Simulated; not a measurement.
Unnamed-code run on Si (R-3m, 2 atoms in the cell): self-consistent single point.

Method: PBEsol, default PAW files made with PBE (plane waves; the unnamed code).

```yaml
crystal:
  lattice:
    - [0.00000, 2.70735, 2.70735]
    - [2.70735, 0.00000, 2.70735]
    - [2.70735, 2.70735, 0.00000]
  atoms:
    - { symbol: Si, position: [0.00533, 0.00533, 0.00533] }
    - { symbol: Si, position: [0.25000, 0.25000, 0.25000] }
```

Reference input (self-consistent single point, DFT, PBEsol, plane waves, default PAW files made with PBE): basis.ecutwfc = 30.9 Ry; kpoints.mp_grid.grid = 8 8 8; hamiltonian.xc = pbesol; hamiltonian.pseudopotentials = {kind: paw} (the program's default PAW files); scf.occupations.method = fermi_dirac; scf.occupations.width = 0.0007 Ry. This run's input differs from it in these lines:

Input for the unnamed code:
```diff
@@ -11,3 +11,3 @@
 kpoints:
-  mp_grid: { grid: [8, 8, 8] }
+  mp_grid: { grid: [9, 9, 9] }
 hamiltonian:
```

Output, abridged:

```
SCF iter   1: F=—  HF=-1242.964336 eV  |F-HF|=—  |Δ(HF+E_count)|=         —  Δρ=2.73e-3  dr2=3.21e-3  ethr=1.77e-3  ⟨swp⟩=6.2  Hψ=6195  notcnv=0
all-band conjugate gradients solve this SCF's bands
preconditioner: auto → none
SCF iter   2: F=—  HF=-1242.964037 eV  |F-HF|=—  |Δ(HF+E_count)|=   2.99e-4  Δρ=1.05e-3  dr2=3.87e-4  ethr=4.01e-5  ⟨swp⟩=2.6  Hψ=1800  notcnv=0
SCF iter   3: F=—  HF=-1242.964028 eV  |F-HF|=—  |Δ(HF+E_count)|=   8.52e-6  Δρ=1.75e-4  dr2=7.21e-6  ethr=4.84e-6  ⟨swp⟩=2.5  Hψ=1088  notcnv=0
SCF iter   4: F=—  HF=-1242.964039 eV  |F-HF|=—  |Δ(HF+E_count)|=   1.06e-5  Δρ=1.54e-5  dr2=7.76e-8  ethr=9.01e-8  ⟨swp⟩=2.0  Hψ=933  notcnv=0
iter 5 did not close the SCF: its close was put off for the readings that it lacked (scf_convergence_deferred on its scf_iter line)
SCF iter   5: F=-1242.964039 eV  HF=-1242.964039 eV  |F-HF|=1.05e-10  |Δ(HF+E_count)|=   1.09e-8  Δρ=5.51e-6  dr2=7.09e-9  ethr=9.70e-10  ⟨swp⟩=2.1  Hψ=980  notcnv=0
SCF iter   6: F=-1242.964039 eV  HF=-1242.964039 eV  |F-HF|=5.59e-11  |Δ(HF+E_count)|=  5.70e-10  Δρ=5.15e-7  dr2=1.38e-10  ethr=8.86e-11  ⟨swp⟩=1.9  Hψ=2146  notcnv=0
SCF 1 converged in 6 iterations: F = -1242.964039 eV  dr2 = 1.38e-10
Free energy (F): -1242.964039 eV
Internal energy: -1242.964039 eV  (E = F + TS)
E sigma→0 (E₀):  -1242.964039 eV
Fermi energy:    6.560355 eV
--- Forces (eV/Å), atoms counted from 1 ---
  atom   1  Si    -0.42507003    -0.42507003    -0.42507003
  atom   2  Si     0.42507003     0.42507003     0.42507003
--- Stress (GPa, compression-positive) ---
        1.105768       1.275455       1.275455
        1.275455       1.105768       1.275455
        1.275455       1.275455       1.105768
  P = ⅓ Tr σ = 1.1058 GPa (11.058 kbar)
  The stress holds the Pulay correction. Without it, at fixed plane waves, as pw.x and ABINIT print it: P = 1.0772 GPa
```

The run converged in 6 iterations. Against the reference run the free energy goes down by 1.2 meV/atom, the pressure stays at 1.11 GPa, the largest force moves little (0.737 to 0.736 eV/Å) and the gap on the mesh goes from 0.342 to 0.296 eV.

The starting cell has typed, rounded lattice constants, without a prior relaxation at this level. Its lattice was rescaled by up to half a per cent. One atom was moved a little off its site on purpose. The unnamed code's pressure includes its estimate of the finite-basis (Pulay) stress.
